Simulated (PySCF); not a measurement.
Gas-phase reaction: P₂ + 4 O → 2 PO₂

Method: PySCF energies (xtb for GFN2) plus ideal-gas RRHO corrections (1 bar). The comparison is the NASA 1993 polynomial table, which mixes measured and estimated data. After a fit of one offset per element over all species, the range-separated, M06-2X, PBE0/def2-QZVP and CCSD(T)/def2-TZVPP enthalpies, where run, lie to one side of the table for PO₂ (+39 kJ/mol): a fault of the table's entry, another state or a shared error of the levels is possible; this was not checked at source. † marks an energy on the PBE0/def2-TZVP geometry and frequencies; other levels use their own. MP2 and CCSD(T) freeze the core. Open shells (unrestricted): O (multiplicity 3, electronic degeneracy 9), PO₂ (multiplicity 2); the rest are closed-shell singlets. GFN2 has no spin-polarisation term. Spin-orbit splitting is ignored; it lowers the true energy and changes the entropy of O. MP2 isn't extrapolated to the basis-set limit; its ΔH°(298 K) is -1533.7 kJ in def2-SVP and -1792.2 kJ in def2-TZVPP. CCSD(T) isn't extrapolated to the basis-set limit; its ΔH°(298 K) is -1382.7 kJ in def2-SVP and -1623.7 kJ in def2-TZVPP. The harmonic model lacks anharmonicity and excited electronic states, which grow with temperature; levels with a mode under 35 cm⁻¹ are left out. The table's entry may be an old estimate for P₂, PO₂ (not checked at source).

log10 K (1 bar standard state):

```json
[
 {"T (K)": "800", "table": "96.5", "CCSD(T)/def2-SVP†": "71.2", "GFN2-xTB": "184.9", "HF/def2-TZVP†": "35.8", "M06-2X/def2-TZVP†": "91.3", "MP2/def2-TZVPP†": "97.9"},
 {"T (K)": "1600", "table": "38.3", "CCSD(T)/def2-SVP†": "25.6", "GFN2-xTB": "82.5", "HF/def2-TZVP†": "7.9", "M06-2X/def2-TZVP†": "35.6", "MP2/def2-TZVPP†": "38.9"},
 {"T (K)": "1800", "table": "31.8", "CCSD(T)/def2-SVP†": "20.5", "GFN2-xTB": "71.1", "HF/def2-TZVP†": "4.8", "M06-2X/def2-TZVP†": "29.4", "MP2/def2-TZVPP†": "32.4"},
 {"T (K)": "2000", "table": "26.6", "CCSD(T)/def2-SVP†": "16.4", "GFN2-xTB": "62.0", "HF/def2-TZVP†": "2.3", "M06-2X/def2-TZVP†": "24.5", "MP2/def2-TZVPP†": "27.1"},
 {"T (K)": "2500", "table": "17.2", "CCSD(T)/def2-SVP†": "9.1", "GFN2-xTB": "45.5", "HF/def2-TZVP†": "-2.2", "M06-2X/def2-TZVP†": "15.5", "MP2/def2-TZVPP†": "17.6"}
]
```
Ten kJ in ΔG° is worth 0.65 decades in K at 800 K and 0.21 at 2500 K.
